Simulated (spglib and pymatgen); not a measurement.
A powder of Tb(CuS)₃ is trigonal.

Simulated powder pattern, Mo Kα, λ = 0.71073 Å (kinematic, ideal powder, no thermal factors, no anomalous dispersion; the 18 strongest lines at most, above 1 %, up to 2θ = 45°):

```csv
2θ (°),I/Imax (%)
7.38,26
8.26,19
11.09,8.4
13.84,100
17.77,76
19.27,14
21.31,61
22.90,20
25.49,19
27.88,21
28.65,11
28.88,24
31.48,7.4
33.46,16
34.76,7.6
35.35,18
37.35,9.9
38.33,7.6
```

### Question
Assign Miller indices and find the cell.

### Answer
Centring R, a = b = 6.6589 Å, c = 19.1042 Å, α = β = 90.00°, γ = 120.00°. Lines: 7.38° (1 0 -1 1), 8.26° (0 1 -1 2), 11.09° (1 0 -1 4), 13.84° (2 -1 -1 3)+(1 1 -2 3), 17.77° (1 1 -2 6)+(2 0 -2 5), 19.27° (0009), 21.31° (3 0 -3 0), 22.90° (2 -1 -1 9)+(1 1 -2 9), 25.49° (2 2 -4 3)+(4 -2 -2 3), 27.88° (4 -2 -2 6)+(4 -1 -3 5), 28.65° (2 -1 -1 12)+(1 1 -2 12), 28.88° (0 3 -3 9)+(3 0 -3 9), 31.48° (2 2 -4 9)+(4 -2 -2 9), 33.46° (5 -4 -1 3)+(5 -1 -4 3), 34.76° (1 1 -2 15)+(2 -1 -1 15), 35.35° (1 4 -5 6)+(4 1 -5 6), 37.35° (3 3 -6 0), 38.33° (5 -1 -4 9)+(5 -4 -1 9). The structure behind the pattern has space group R-3, hexagonal axes (No. 148); the lines alone need not fix it.

The structure is the DFT-relaxed one (GGA, GGA+U or r2SCAN) of Materials Project entry mp-1217848. Worked out with spglib and pymatgen to 0.01 Å.
